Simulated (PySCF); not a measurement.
Gas-phase reaction: 3 AlCl2F + 4 AlH3 → 6 AlH2Cl + AlF3

Energies from PySCF, thermal terms from the rigid-rotor harmonic-oscillator model, ideal gas at 1 bar. † marks an energy on the PBE0/def2-TZVP geometry and frequencies; other levels use their own. MP2 and CCSD(T) freeze the core. 6-31G* has spherical d functions here. All species are closed-shell singlets. B3LYP is the form with VWN-RPA correlation. AlH3, AlH2Cl: computed as isolated molecules; such fragments, hydroxides, amides, oligomers or adducts are transient or little studied in the gas. MP2 isn't extrapolated to the basis-set limit; its ΔH°(298 K) is -40.6 kJ in def2-SVP and -46.7 kJ in def2-TZVPP. CCSD(T) isn't extrapolated to the basis-set limit; its ΔH°(298 K) is -41.7 kJ in def2-SVP and -45.0 kJ in def2-TZVPP. The harmonic model lacks anharmonicity and excited electronic states, which grow with temperature; levels with a mode under 35 cm⁻¹ are left out.

```
level               ΔE electronic, kJ  ΔH°(298 K), kJ  ΔS°(298 K), J/K  ΔG°(2000 K), kJ
------------------  -----------------  --------------  ---------------  ---------------
B3LYP/6-31G*                      -47             -42               35             -106
BLYP/def2-TZVP†                   -59             -55               35             -118
CCSD(T)/def2-SVP†                 -46             -42               35             -105
M06-2X/def2-TZVP†                 -56             -52               35             -115
MP2/def2-TZVPP†                   -51             -47               35             -110
PBE/def2-TZVP†                    -56             -52               35             -115
PBE0/def2-SVP†                    -53             -49               35             -112
r2SCAN/def2-TZVP†                 -48             -44               35             -107
LDA/def2-TZVP†                    -54             -50               35             -113
ωB97M-V/def2-TZVP†                -49             -45               35             -108
ωB97X-V/def2-TZVP†                -48             -44               35             -107
```
ΔH° is lowest at BLYP/def2-TZVP† and highest at CCSD(T)/def2-SVP†. No reference value is set beside these.
